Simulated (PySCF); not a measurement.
Gas-phase reaction: AlH3.NH3 + 5 N → Al + 3 N2H2

Method: PySCF energies (xtb for GFN2) plus ideal-gas RRHO corrections (1 bar). † marks an energy on the PBE0/def2-TZVP geometry and frequencies; other levels use their own. CCSD(T) freezes the core. Open shells (unrestricted): N (multiplicity 4), Al (multiplicity 2, electronic degeneracy 6); the rest are closed-shell singlets. GFN2 has no spin-polarisation term. Spin-orbit splitting is ignored; it lowers the true energy and changes the entropy of Al. Adducts (AlH3.NH3) have no counterpoise correction, and HF, PBE, BLYP, B3LYP and PBE0 lack dispersion. AlH3.NH3: computed as isolated molecules; such fragments, hydroxides, amides, oligomers or adducts are transient or little studied in the gas. CCSD(T) isn't extrapolated to the basis-set limit; its ΔH°(298 K) is -1161.5 kJ in def2-SVP and -1268.2 kJ in def2-TZVPP. The harmonic model lacks anharmonicity and excited electronic states, which grow with temperature; levels with a mode under 35 cm⁻¹ are left out.

ΔH° and ΔS° at 298 K: CCSD(T)/def2-SVP† -1162 kJ, -218 J/K; CCSD(T)/def2-TZVPP† -1268 kJ, -218 J/K; GFN2-xTB -2794 kJ, -228 J/K; HF/def2-TZVP† -170 kJ, -218 J/K.

Q: With the heat capacities included, give log10 K (1 bar) at 500, 1400, 1600, 1800, 2000 K from CCSD(T)/def2-SVP†, CCSD(T)/def2-TZVPP†, GFN2-xTB, HF/def2-TZVP†.

A: 
```csv
T (K),CCSD(T)/def2-SVP†,CCSD(T)/def2-TZVPP†,GFN2-xTB,HF/def2-TZVP†
500,109.6,120.8,279.6,6.1
1400,29.7,33.7,90.1,-7.2
1600,24.1,27.6,76.8,-8.3
1800,19.6,22.7,66.4,-9.1
2000,16.1,18.8,58.1,-9.8
```
